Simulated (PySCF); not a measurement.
Gas-phase reaction: Si2H6 + 2 HCl = 2 SiH2Cl + 2 H2

Energies from PySCF, thermal terms from the rigid-rotor harmonic-oscillator model, ideal gas at 1 bar. † marks an energy on the PBE0/def2-TZVP geometry and frequencies; other levels use their own. MP2 freezes the core. Open shells (unrestricted): SiH2Cl (multiplicity 2); the rest are closed-shell singlets. B3LYP is the form with VWN-RPA correlation. SiH2Cl: computed as isolated molecules; such fragments, hydroxides, amides, oligomers or adducts are transient or little studied in the gas. MP2 isn't extrapolated to the basis-set limit; its ΔH°(298 K) is 172.4 kJ in def2-SVP and 156.7 kJ in def2-TZVPP. The harmonic model lacks anharmonicity and excited electronic states, which grow with temperature; levels with a mode under 35 cm⁻¹ are left out. Internal rotation in Si2H6 is treated as a harmonic vibration of one conformer, which makes the entropy rough.

```tsv
level	ΔE electronic, kJ	ΔH°(298 K), kJ	ΔS°(298 K), J/K	ΔG°(2500 K), kJ
B3LYP/def2-TZVP†	166	148	138	-198
BLYP/def2-TZVP†	153	135	138	-211
HF/def2-TZVP†	117	99	138	-247
MP2/def2-SVP†	190	172	138	-174
PBE/def2-SVP	184	167	138	-179
PBE/def2-TZVP†	166	148	138	-198
PBE0/def2-SVP†	195	177	138	-169
PBE0/def2-TZVP	174	156	138	-190
r2SCAN/def2-TZVP†	149	132	138	-215
ωB97M-V/def2-TZVP†	185	167	138	-179
```
ΔH° is lowest at HF/def2-TZVP† and highest at PBE0/def2-SVP†. No reference value is set beside these.
